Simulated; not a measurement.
Run on FeAl (P1, 2 atoms in the cell): zone-centre phonon calculation.

Method of the run: PBE (plane waves, PAW).

```
FeAl
1.0
    2.91000     0.00000     0.00000
    0.00000     2.91000     0.00000
    0.00000     0.00000     2.91000
Al Fe
1 1
Direct
  0.49229   0.50068   0.50528
  0.00771   0.99932   0.99472
```

Reference input (self-consistent single point, DFT, PBE, plane waves, default PAW files): kpoints.mp_grid.grid = 10 10 10; hamiltonian.xc = pbe; hamiltonian.pseudopotentials = {kind: paw} (the program's default PAW files); scf.occupations.method = gaussian; scf.occupations.width = 0.136 eV. This run's input differs from it in these lines:

```diff
@@ -15,6 +15,4 @@
   occupations: { method: gaussian, width: 0.136 }
-output:
-  forces: true
-  eigenvalues: true
-  stress: true
+phonons:
+  method: dfpt
```

Output (repeated stretches shortened):

```
SCF iter   1: F=—  HF=-5018.568205 eV  |F-HF|=—  |Δ(HF+E_count)|=         —  Δρ=2.67e-3  dr2=8.65e-4  ethr=1.77e-3  ⟨swp⟩=4.2  Hψ=32355  notcnv=0
all-band conjugate gradients solve this SCF's bands
preconditioner: auto → none
SCF iter   2: F=—  HF=-5018.568178 eV  |F-HF|=—  |Δ(HF+E_count)|=   2.75e-5  Δρ=1.28e-3  dr2=1.88e-4  ethr=4.55e-6  ⟨swp⟩=2.5  Hψ=13809  notcnv=0
   [... lines left out ...]
SCF iter   5: F=—  HF=-5018.568173 eV  |F-HF|=—  |Δ(HF+E_count)|=   2.44e-8  Δρ=9.33e-6  dr2=1.70e-8  ethr=7.50e-10  ⟨swp⟩=2.2  Hψ=9843  notcnv=0
SCF iter   6: F=—  HF=-5018.568173 eV  |F-HF|=—  |Δ(HF+E_count)|=   5.45e-9  Δρ=2.43e-6  dr2=7.42e-10  ethr=8.94e-11  ⟨swp⟩=2.2  Hψ=9508  notcnv=0
SCF iter   7: F=—  HF=-5018.568173 eV  |F-HF|=—  |Δ(HF+E_count)|=  7.64e-11  Δρ=6.43e-7  dr2=4.27e-11  ethr=3.91e-12  ⟨swp⟩=1.8  Hψ=8845  notcnv=0
SCF iter   8: F=-5018.568173 eV  HF=-5018.568173 eV  |F-HF|=1.82e-12  |Δ(HF+E_count)|=  4.55e-12  Δρ=1.16e-7  dr2=9.89e-13  ethr=1.00e-12  ⟨swp⟩=5.2  Hψ=27831  notcnv=0
SCF 1 converged in 8 iterations: F = -5018.568173 eV  dr2 = 9.89e-13
DFPT response loops at Γ: preconditioner auto → Kerker (q_TF=auto, 2.613 Å⁻¹) (partly filled bands, converged f_vac=0.000) …
phonon interpolation: 2 periodic images of 2 blocks of the force constants (a block to an ordered pair of atoms and a translation) lie up to 4.66e-3 Å farther …
Free energy (F): -5018.568173 eV
Internal energy: -5018.540860 eV  (E = F + TS)
E sigma→0 (E₀):  -5018.554516 eV
Entropy (-TS):   -0.027313 eV (-13.656 meV/atom)
Fermi energy:    13.370330 eV
   [... lines left out ...]
  ASR residual: 1.228e-4 → 0.000e0 eV/Å²; symmetrization residual: 1.135e-6 eV/Å²
  ASR residual per site (eV/Å²): 1.23e-4 1.94e-5
  Γ frequencies (cm⁻¹): 0.00 0.00 0.00 322.87 324.90 325.48
  non-analytic LO–TO correction: not included (Born effective charges unavailable; polar crystals: no LO–TO splitting at Γ)
```

The run converged in 8 iterations. 

Summary of the result:
- Free energy E − TS (on the zero of these files) = -5018.5682 eV
- Fermi level (on the code's own zero) = 13.37 eV
- Zone-centre frequencies (cm⁻¹; negative means imaginary) = 0, 0, 0, 323, 325, 325

The starting cell has typed, rounded lattice constants, without a prior relaxation at this level. Its atoms were displaced at random from the sites of space group no. 221. Spin polarisation is off.

Cost on one core of a shared machine: roughly 2 min.

Keys are those of the program.
